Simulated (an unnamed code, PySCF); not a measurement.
Gas-phase reaction in SMILES: CCCF -> [CH2]CC + F atom (the C-F bond at the site shown breaks; other sites are not compared here)
Each molecule is optimised on its own at B3LYP-D3(BJ)/def2-TZVP (unnamed code), one conformer each, not searched for the lowest.

Quantity: bond dissociation energy (0 K, with B3LYP-D3(BJ) harmonic zero-point energies from PySCF), in kcal/mol. Cores are frozen in the correlated levels unless marked. UHF or UKS for open shells. No spin-orbit coupling. Non-relativistic. CBS(X,Y): correlation extrapolated as X^-3; Hartree-Fock from the larger set. [CCSD(T)-MP2]/basis is that difference in the basis named.

```tsv
level	program	bond dissociation energy (kcal/mol)
PBE0/def2-SVP	unnamed code	(withheld)
TPSSh/def2-TZVPD	PySCF	107.4
B2PLYP-D4/def2-TZVPD	unnamed code + dftd4	110.3
SCS-MP2/aug-cc-pVDZ	unnamed code	110.3
RI-MP2/CBS(cc-pVTZ,cc-pVQZ)+[CCSD(T)-MP2]/cc-pVTZ	unnamed code	(withheld)
```

**Question.** Complete the blanks.

**Answer.** 
- PBE0/def2-SVP, bond dissociation energy (kcal/mol): 110.8
- RI-MP2/CBS(cc-pVTZ,cc-pVQZ)+[CCSD(T)-MP2]/cc-pVTZ, bond dissociation energy (kcal/mol): 113.3
